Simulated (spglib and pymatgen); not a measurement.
Space group P6₃/mmc (No. 194); a = b = 5.789 Å, c = 10.243 Å, α = β = 90.00°, γ = 120.00°

```
atom  site  symmetry       x       y       z
----  ----  --------  ------  ------  ------
K       4f       3m.  0.6667  0.3333  0.0807
K       2b      -6m2  0.0000  0.0000  0.2500
As      2c      -6m2  0.3333  0.6667  0.2500
```

Task: Which lines does a powder of this crystal give with Cu Kα radiation (λ = 1.54184 Å)?

Result: Simulated powder pattern, Cu Kα, λ = 1.54184 Å (kinematic, ideal powder, no thermal factors, no anomalous dispersion; the 30 strongest lines at most, above 1 %, up to 2θ = 90°):

```csv
2θ (°),d (Å),I/Imax (%),hkl
17.32,5.121,20,(0002)
17.69,5.014,15,(1 0 -1 0)
19.71,4.503,15,(1 0 -1 1)
24.85,3.583,5.6,(1 0 -1 2)
30.89,2.895,100,(1 1 -2 0)
31.71,2.822,88,(1 0 -1 3)
35.04,2.561,4.0,(0004)
35.63,2.520,19,(1 1 -2 2)
35.82,2.507,2.5,(2 0 -2 0)
36.91,2.435,3.3,(2 0 -2 1)
44.85,2.021,32,(2 0 -2 3)
47.40,1.918,10.0,(1 1 -2 4)
48.01,1.895,2.1,(2 1 -3 0)
48.88,1.863,3.3,(2 1 -3 1)
53.69,1.707,6.1,(0006)
54.94,1.671,17,(3 0 -3 0)
55.46,1.657,32,(2 1 -3 3)
58.05,1.589,4.6,(3 0 -3 2)
63.24,1.470,21,(1 1 -2 6)
64.37,1.447,10,(2 2 -4 0)
66.85,1.400,3.5,(3 0 -3 4)
67.21,1.393,2.9,(2 2 -4 2)
73.54,1.288,13,(3 1 -4 3)
75.44,1.260,2.4,(2 2 -4 4)
80.41,1.194,10,(3 0 -3 6)
81.87,1.177,4.9,(4 0 -4 3)
82.35,1.171,1.4,(1 1 -2 8)
87.99,1.110,4.1,(1 0 -1 9)
88.58,1.104,8.4,(2 2 -4 6)
89.60,1.094,8.2,(4 1 -5 0)
```

Coordinates from mp-14018 of the Materials Project (computed, not measured). Worked out with spglib and pymatgen to 0.01 Å.
